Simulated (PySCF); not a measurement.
C₈H₈.

```xyz
16

C      0.0000     0.0000    -2.8056
C      0.0000     0.0000    -1.4492
C      0.0000     1.2405    -0.6758
C      0.0000     1.2405     0.6758
C      0.0000     0.0000     1.4492
C      0.0000     0.0000     2.8056
C      0.0000    -1.2405     0.6758
C      0.0000    -1.2405    -0.6758
H      0.0000     0.9341    -3.3725
H      0.0000    -0.9341    -3.3725
H      0.0000     2.1844    -1.2276
H      0.0000     2.1844     1.2276
H      0.0000    -0.9341     3.3725
H      0.0000     0.9341     3.3725
H      0.0000    -2.1844     1.2276
H      0.0000    -2.1844    -1.2276
```

Geometry: B3LYP-D3(BJ)/def2-SVP.

These are PySCF with PBE0/pcSseg-1 values and carry that method's errors. Non-relativistic, no solvent.

Computed absolute GIAO shielding of each atom: isotropic value and principal components (ppm):
```tsv
atom	σ(iso)	σ11	σ22	σ33	span
C1	61.6	-28.1	66.8	146.0	174.1
C2	37.6	-73.6	16.5	170.0	243.6
C3	47.9	-55.9	52.1	147.5	203.4
C4	47.9	-55.9	52.1	147.5	203.4
C5	37.6	-73.6	16.5	170.0	243.6
C6	61.6	-28.1	66.8	146.0	174.1
C7	47.9	-55.9	52.1	147.5	203.4
C8	47.9	-55.9	52.1	147.5	203.4
H9	26.0	23.8	24.8	29.5	5.8
H10	26.0	23.8	24.8	29.5	5.8
H11	24.8	22.8	23.7	28.0	5.2
H12	24.8	22.8	23.7	28.0	5.2
H13	26.0	23.8	24.8	29.5	5.8
H14	26.0	23.8	24.8	29.5	5.8
H15	24.8	22.8	23.7	28.0	5.2
H16	24.8	22.8	23.7	28.0	5.2
```
